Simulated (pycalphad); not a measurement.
CALPHAD calculation (pycalphad, COST 507 light-alloy database (1999)), 1 atm. These are 1990s assessments: newer ones move some temperatures and phases. Phase fractions are per mole of atoms.

Q: Give the equilibrium state of Zn-22.1Sn (at.%) at 177 °C.

A: hcp (Zn), fraction 0.778, with 0.03 Sn at.%; bct (Sn), fraction 0.222, with 99.48 Sn at.%.

Q: Give the equilibrium state of Zn-22.1Sn (at.%) at 277 °C.

A: hcp (Zn), fraction 0.684, with 0.12 Sn at.%; liquid, fraction 0.316, with 69.7 Sn at.%.
